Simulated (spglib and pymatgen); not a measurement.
Space group Pmmm (No. 47); a = 3.5962 Å, b = 10.9089 Å, c = 21.8532 Å, α = 90.00°, β = 90.00°, γ = 90.00°

```json
[
 {"atom": "Tb", "site": "4v", "symmetry": "m..", "x": "0.5000", "y": "0.3177", "z": "0.1621"},
 {"atom": "Tb", "site": "4v", "symmetry": "m..", "x": "0.5000", "y": "0.3266", "z": "0.3398"},
 {"atom": "Tb", "site": "2s", "symmetry": "mm2", "x": "0.5000", "y": "0.0000", "z": "0.1387"},
 {"atom": "Tb", "site": "2s", "symmetry": "mm2", "x": "0.5000", "y": "0.0000", "z": "0.3720"},
 {"atom": "Tb", "site": "2o", "symmetry": "m2m", "x": "0.5000", "y": "0.2764", "z": "0.0000"},
 {"atom": "Tb", "site": "2p", "symmetry": "m2m", "x": "0.5000", "y": "0.2580", "z": "0.5000"},
 {"atom": "Tb", "site": "1a", "symmetry": "mmm", "x": "0.0000", "y": "0.0000", "z": "0.0000"},
 {"atom": "Mg", "site": "2r", "symmetry": "mm2", "x": "0.0000", "y": "0.5000", "z": "0.0729"},
 {"atom": "Mg", "site": "2r", "symmetry": "mm2", "x": "0.0000", "y": "0.5000", "z": "0.4317"},
 {"atom": "Mg", "site": "4u", "symmetry": "m..", "x": "0.0000", "y": "0.1407", "z": "0.2554"},
 {"atom": "Mg", "site": "2r", "symmetry": "mm2", "x": "0.0000", "y": "0.5000", "z": "0.2493"},
 {"atom": "Mg", "site": "1c", "symmetry": "mmm", "x": "0.0000", "y": "0.0000", "z": "0.5000"},
 {"atom": "Ni", "site": "4u", "symmetry": "m..", "x": "0.0000", "y": "0.1888", "z": "0.0942"},
 {"atom": "Ni", "site": "4u", "symmetry": "m..", "x": "0.0000", "y": "0.1918", "z": "0.4040"}
]
```

Question: How many optical modes are there at Γ, of which symmetry, and which show in IR and Raman spectra?

Answer: Point group mmm, 36 atoms in the primitive cell, 108 modes. Γ = 17Ag + 7B1g + 10B2g + 17B3g + 5Au + 19B1u + 19B2u + 14B3u. Acoustic: B1u + B2u + B3u. IR active: 18B1u + 18B2u + 13B3u. Raman active: 17Ag + 7B1g + 10B2g + 17B3g. Silent: 5Au. (Labels as in phonopy's character tables, standard setting.)

Structure: Materials Project mp-1217746, relaxed with DFT. (spglib and pymatgen; tolerance 0.01 Å.)
